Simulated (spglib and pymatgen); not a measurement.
Space group R-3c, hexagonal axes (No. 167); a = 9.6720 Å, b = 9.6720 Å, c = 11.3148 Å, α = 90.00°, β = 90.00°, γ = 120.00°

| atom | site | symmetry | x | y | z |
|---|---|---|---|---|---|
| Sr | 18e | .2 | 0.3636 | 0.3636 | 0.2500 |
| Ni | 6a | 32 | 0.0000 | 0.0000 | 0.2500 |
| Ir | 6b | -3. | 0.0000 | 0.0000 | 0.0000 |
| O | 36f | 1 | 0.1733 | 0.1501 | 0.1144 |

### Question
Which reflections appear in the electron diffraction pattern down [110]?

### Answer
one of each Friedel pair, out to 0.64 1/Å (kinematic intensities, thin crystal, no double diffraction; above 0.5 % of the strongest):

```json
[
 {"hkl": "1 -1 2", "g (1/Å)": "0.213", "d (Å)": "4.688", "I (%)": "12"},
 {"hkl": "3 -3 0", "g (1/Å)": "0.358", "d (Å)": "2.792", "I (%)": "100"},
 {"hkl": "1 -1 -4", "g (1/Å)": "0.373", "d (Å)": "2.680", "I (%)": "2.8"},
 {"hkl": "2 -2 4", "g (1/Å)": "0.427", "d (Å)": "2.344", "I (%)": "32"},
 {"hkl": "4 -4 2", "g (1/Å)": "0.509", "d (Å)": "1.964", "I (%)": "3.6"},
 {"hkl": "006", "g (1/Å)": "0.530", "d (Å)": "1.886", "I (%)": "23"},
 {"hkl": "4 -4 -4", "g (1/Å)": "0.594", "d (Å)": "1.683", "I (%)": "6.7"},
 {"hkl": "5 -5 -2", "g (1/Å)": "0.623", "d (Å)": "1.606", "I (%)": "0.7"},
 {"hkl": "3 -3 6", "g (1/Å)": "0.640", "d (Å)": "1.563", "I (%)": "2.1"},
 {"hkl": "3 -3 -6", "g (1/Å)": "0.640", "d (Å)": "1.563", "I (%)": "7.9"}
]
```

Structure: Materials Project mp-18982, relaxed with DFT. (spglib and pymatgen; tolerance 0.01 Å.)
